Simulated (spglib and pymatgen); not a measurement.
K3Sm(PO4)2: a form to analyse

K3Sm(PO4)2: monoclinic, a = 7.3990 Å, b = 5.6313 Å, c = 9.4681 Å, α = 90.00°, β = 90.75°, γ = 90.00°.

Task: Give the spacings of the planes (-1 0 2) and (012) and the angle between them.

Result: d(-1 0 2) = 4.011 Å, d(012) = 3.623 Å, angle between normals 50.0°; both lie in the zone [-2 2 -1].

Task: Compute d for (221) and (3 0 -1) and their interplanar angle.

Result: d(221) = 2.176 Å, d(3 0 -1) = 2.394 Å, angle between normals 59.1°; both lie in the zone [-2 5 -6].

Task: Give the spacings of the planes (301) and (131) and the angle between them.

Result: d(301) = 2.379 Å, d(131) = 1.786 Å, angle between normals 73.5°; both lie in the zone [-3 -2 9].

Coordinates from mp-18019 of the Materials Project (computed, not measured). Worked out with spglib and pymatgen to 0.01 Å.
